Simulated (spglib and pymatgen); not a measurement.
Lu4Ge6Os7 in Im-3m

Space group Im-3m (No. 229); a = b = c = 8.249 Å, α = β = γ = 90.00°

```json
[
 {"atom": "Lu", "site": "8c", "symmetry": ".-3m", "x": "0.2500", "y": "0.2500", "z": "0.2500"},
 {"atom": "Ge", "site": "12e", "symmetry": "4m.m", "x": "0.0000", "y": "0.0000", "z": "0.3096"},
 {"atom": "Os", "site": "12d", "symmetry": "-4m.2", "x": "0.0000", "y": "0.2500", "z": "0.5000"},
 {"atom": "Os", "site": "2a", "symmetry": "m-3m", "x": "0.0000", "y": "0.0000", "z": "0.0000"}
]
```

Question: What layers does a cut along (110) meet, and what is the surface unit cell?

Answer: Surface mesh 7.144 Å × 7.144 Å, angle 109.5°, area 48.11 Å². The stacking repeats (up to a lateral shift) every 5.833 Å. Layers (atoms within 0.1 Å grouped), per mesh:

```json
[
 {"layer": "1", "height (Å)": "0.00", "atoms": "Ge2 Lu2 Os", "gap to next (Å)": "1.46"},
 {"layer": "2", "height (Å)": "1.46", "atoms": "Os2", "gap to next (Å)": "0.35"},
 {"layer": "3", "height (Å)": "1.81", "atoms": "Ge2", "gap to next (Å)": "1.11"},
 {"layer": "4", "height (Å)": "2.92", "atoms": "Lu2 Os2", "gap to next (Å)": "1.11"},
 {"layer": "5", "height (Å)": "4.03", "atoms": "Ge2", "gap to next (Å)": "0.35"},
 {"layer": "6", "height (Å)": "4.37", "atoms": "Os2", "gap to next (Å)": "1.46"}
]
```

Coordinates from mp-1188811 of the Materials Project (computed, not measured). Analysis: spglib and pymatgen, 0.01 Å.
